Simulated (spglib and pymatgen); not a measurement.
## K: a form to analyse

```cif
data_K8
_chemical_formula_sum 'K8'
_space_group_name_H-M_alt 'Pnma'
_space_group_IT_number 62
_space_group_name_Hall '-P 2ac 2n'
_cell_length_a 10.81724
_cell_length_b 5.43193
_cell_length_c 10.92195
_cell_angle_alpha 90.000
_cell_angle_beta 90.000
_cell_angle_gamma 90.000
loop_
_atom_site_label
_atom_site_type_symbol
_atom_site_symmetry_multiplicity
_atom_site_Wyckoff_symbol
_atom_site_fract_x
_atom_site_fract_y
_atom_site_fract_z
_atom_site_occupancy
K1 K 4 c 0.02986 0.25000 0.16128 1
K2 K 4 c 0.15367 0.25000 0.56765 1
```

Question: Compute the powder pattern for Cu Kα radiation (λ = 1.54184 Å).

Answer: Simulated powder pattern, Cu Kα, λ = 1.54184 Å (kinematic, ideal powder, no thermal factors, no anomalous dispersion; the 30 strongest lines at most, above 1 %, up to 2θ = 90°):

```csv
2θ (°),d (Å),I/Imax (%),hkl
16.39,5.409,13,(200)
18.20,4.875,38,(102)
18.24,4.864,12,(011)
20.02,4.436,41,(111)
23.15,3.843,14,(202)
23.21,3.833,57,(210)
24.54,3.628,100,(112)
24.62,3.616,51,(211)
25.82,3.450,33,(103)
26.02,3.424,44,(301)
28.45,3.137,8.1,(212)
29.54,3.024,13,(013)
29.58,3.020,13,(203)
29.69,3.009,7.6,(302)
32.98,2.716,26,(020)
34.16,2.625,8.4,(401)
37.92,2.373,10,(122)
38.07,2.364,14,(411)
40.77,2.213,7.3,(412)
42.35,2.134,16,(123)
42.48,2.128,21,(321)
44.72,2.027,16,(015)
44.74,2.025,6.4,(205)
44.86,2.021,26,(314)
44.88,2.019,7.2,(223)
45.91,1.977,16,(511)
54.03,1.697,8.9,(132)
54.08,1.696,9.4,(504)+(423)
64.82,1.438,7.3,(524)
67.26,1.392,6.6,(334)
```

Structure: Materials Project mp-1080043, relaxed with DFT. (spglib and pymatgen; tolerance 0.01 Å.)
